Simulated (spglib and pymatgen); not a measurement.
**SmReB₄ structure problem**

The cell below is in an arbitrary setting: basis, origin, orientation and order of atoms are not standard.

```
SmReB4
1.0
    0.00000   -11.66660    -3.65472
    6.03376     0.00000    -3.65472
    6.03376     0.00000     0.00000
B Re Sm
16 4 4
Direct
  0.60630   0.58139   0.86318
  0.02794   0.15975   0.31151
  0.89057   0.29712   0.57031
  0.88405   0.30364   0.25636
  0.10630   0.08139   0.14246
  0.26455   0.92314   0.68528
  0.25803   0.92966   0.37133
  0.62066   0.56703   0.40423
  0.39057   0.79712   0.00387
  0.52794   0.65975   0.53741
  0.75803   0.42966   0.93777
  0.76455   0.42314   0.63686
  0.38405   0.80364   0.30478
  0.12066   0.06703   0.63013
  0.54230   0.64539   0.07846
  0.04230   0.14539   0.79918
  0.48812   0.19957   0.75423
  0.66048   0.02721   0.18741
  0.98812   0.69957   0.01505
  0.16048   0.52721   0.92659
  0.92370   0.76399   0.44493
  0.22490   0.46279   0.49671
  0.42370   0.26399   0.19551
  0.72490   0.96279   0.74613
```

What is the symmetry of this crystal? Give space group, standard cell and sites.

Orthorhombic, point group mmm, Pearson symbol oP24; the primitive cell holds 24 atoms. Sites, in one of the equivalent choices of origin:

Space group Pbam (No. 55); a = 6.0338 Å, b = 11.6666 Å, c = 3.6547 Å, α = 90.00°, β = 90.00°, γ = 90.00°

| atom | site | symmetry | x | y | z |
|---|---|---|---|---|---|
| Sm | 4h | ..m | 0.3753 | 0.1506 | 0.5000 |
| Re | 4h | ..m | 0.3696 | 0.4138 | 0.5000 |
| B | 4g | ..m | 0.1129 | 0.0464 | 0.0000 |
| B | 4g | ..m | 0.1396 | 0.4680 | 0.0000 |
| B | 4g | ..m | 0.0242 | 0.1903 | 0.0000 |
| B | 4g | ..m | 0.2168 | 0.3163 | 0.0000 |

Structure: Materials Project mp-1208888, relaxed with DFT. Worked out with spglib and pymatgen to 0.01 Å.
